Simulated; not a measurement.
gadolinium atom (Gd), multiplicity 9 (core potentials on Gd); HF/def2-SVP.

The input:
Input for the program:
```yaml
crystal:
  periodic: [false, false, false]
  atoms:
    - {symbol: Gd, position_ang: [0.00000000, 0.00000000, 0.00000000]}
basis:
  gaussian:
    orbitals: def2-SVP
hamiltonian:
  xc: hf
magnetization: {spin_polarized: true, initial_magnetization: 8}
```

It wrote (shortened):

```
Functional definition: HF
basis functions trapped inside cores are left out: 1
570 factors; integrals over basis functions are off by at most 2.5e-4 eV
mean field evaluation 1: about -20766.4897 eV, gradient 3.8e1 eV
mean field evaluation 2: about -20766.8015 eV, gradient 3.9e1 eV
mean field evaluation 4: about -20770.9733 eV, gradient 4.7e0 eV
mean field evaluation 8: about -20771.1743 eV, gradient 5.6e-1 eV
mean field evaluation 16: about -20771.2478 eV, gradient 1.2e-3 eV
mean field evaluation 32: about -20771.3024 eV, gradient 9.3e-1 eV
mean field evaluation 64: about -20772.8840 eV, gradient 1.1e0 eV
mean field evaluation 96: about -20772.2888 eV, gradient 8.5e0 eV
mean field evaluation 128: about -20772.8756 eV, gradient 1.1e-1 eV
mean field evaluation 160: about -20770.1762 eV, gradient 6.8e0 eV
mean field evaluation 192: about -20772.7958 eV, gradient 5.3e-1 eV
mean field evaluation 224: about -20769.0500 eV, gradient 3.1e1 eV
mean field evaluation 256: about -20772.8800 eV, gradient 4.9e-2 eV
mean field evaluation 288: about -20772.8924 eV, gradient 4.8e-2 eV
mean field evaluation 320: about -20770.1992 eV, gradient 4.1e0 eV
mean field evaluation 352: about -20770.0192 eV, gradient 9.0e-1 eV
mean field evaluation 384: about -20769.7580 eV, gradient 4.1e0 eV
mean field evaluation 416: about -20771.2212 eV, gradient 4.2e-1 eV
mean field evaluation 448: about -20748.2756 eV, gradient 9.1e1 eV
mean field evaluation 480: about -20760.7926 eV, gradient 1.1e1 eV
mean field -20772.89296333 eV, -763.3897360300 hartree, gradient 1.8e-6 eV, S^2 20.064045; 5 other end points of the search recorded, 0 dependent functions left out
reference -20772.89296333 eV, -763.3897360300 hartree; 22, 14 occupied and 55, 63 virtual orbitals, 570 factors
Total energy: -20772.89296333 eV, -763.3897360300 hartree
```
